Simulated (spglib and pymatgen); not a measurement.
Gd$_{3}$Sc$_{2}$S$_{7}$: monoclinic, a = 12.4858 Å, b = 3.7740 Å, c = 11.4505 Å, α = 90.00°, β = 105.44°, γ = 90.00°.

Q: Compute d for (2 0 -1) and (0 3 -1) and their interplanar angle.

A: d(2 0 -1) = 5.997 Å, d(0 3 -1) = 1.250 Å, angle between normals 88.2°; both lie in the zone [326].

Q: Give the spacings of the planes (110) and (0 -1 2) and the angle between them.

A: d(110) = 3.601 Å, d(0 -1 2) = 3.115 Å, angle between normals 138.0°; both lie in the zone [2 -2 -1].

Q: Give the spacings of the planes (001) and (3 -2 2) and the angle between them.

A: d(001) = 11.037 Å, d(3 -2 2) = 1.581 Å, angle between normals 67.0°; both lie in the zone [230].

Structure: Materials Project mp-1224776, relaxed with DFT. Analysis: spglib and pymatgen, 0.01 Å.
